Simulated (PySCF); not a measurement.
Gas-phase reaction: C₄H₈ (trans-2-butene) ⇌ C₂H₃ (vinyl) + C₂H₅

Energies from PySCF (xtb for GFN2), thermal terms from the rigid-rotor harmonic-oscillator model, ideal gas at 1 bar. The comparison is the NASA 1993 polynomial table, which mixes measured and estimated data. S°(298 K) at PBE0/def2-TZVP differs from the NASA 1993 table for C₂H₅ (+9 J/mol/K); whether the harmonic model or the table's entry is off was not settled. † marks an energy on the PBE0/def2-TZVP geometry and frequencies; other levels use their own. Open shells (unrestricted): C₂H₃ (vinyl) (multiplicity 2), C₂H₅ (multiplicity 2); the rest are closed-shell singlets. GFN2 has no spin-polarisation term. The harmonic model lacks anharmonicity and excited electronic states, which grow with temperature; levels with a mode under 35 cm⁻¹ are left out. Internal rotation in C₄H₈ (trans-2-butene), C₂H₅ is treated as a harmonic vibration of one conformer, which makes the entropy rough. The table's entry may be an old estimate for C₄H₈ (trans-2-butene), C₂H₃ (vinyl), C₂H₅ (not checked at source).

```tsv
level	ΔH°(298 K), kJ	minus table	ΔG°(1800 K), kJ
table	429.4	-	99.2
BLYP/def2-TZVP†	387.3	-42.1	28.4
GFN2-xTB	536.5	107.1	177.2
PBE/def2-TZVP†	416.2	-13.2	57.3
PBE0/def2-TZVP	415.2	-14.2	56.3
r2SCAN/def2-TZVP†	392.5	-36.9	33.5
LDA/def2-TZVP†	493.3	63.9	134.3
ωB97M-V/def2-TZVP†	430.7	1.3	71.7
ωB97X-V/def2-TZVP†	431.0	1.6	72.0
```
